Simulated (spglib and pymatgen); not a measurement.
# La₃GaBr₃ structure problem

This cell was written in a non-standard basis with a shifted origin.

```
CELL_PARAMETERS angstrom
     -3.20055     7.95057    -6.28632
      2.31012     5.25942    -6.50516
      5.14556    -2.94107    -6.33945
ATOMIC_POSITIONS crystal
  Br 0.36237 0.80282 0.82452
  Br 0.36237 0.80282 0.32452
  Br 0.36237 0.30282 0.82452
  Ga 0.36237 0.30282 0.32452
  La 0.86237 0.80282 0.32452
  La 0.86237 0.30282 0.82452
  La 0.86237 0.80282 0.82452
```

**Question.** What is the symmetry of this crystal? Give space group, standard cell and sites.

**Answer.** Cubic, point group m-3m, Pearson symbol cP7; the primitive cell holds 7 atoms. Sites, in one of the equivalent choices of origin:

Space group Pm-3m (No. 221); a = b = c = 6.1366 Å, α = β = γ = 90.00°

```
atom  site  symmetry       x       y       z
----  ----  --------  ------  ------  ------
La      3c    4/mm.m  0.0000  0.5000  0.5000
Ga      1b      m-3m  0.5000  0.5000  0.5000
Br      3d    4/mm.m  0.0000  0.0000  0.5000
```

Structure: Materials Project mp-30207, relaxed with DFT. Analysis: spglib and pymatgen, 0.01 Å.
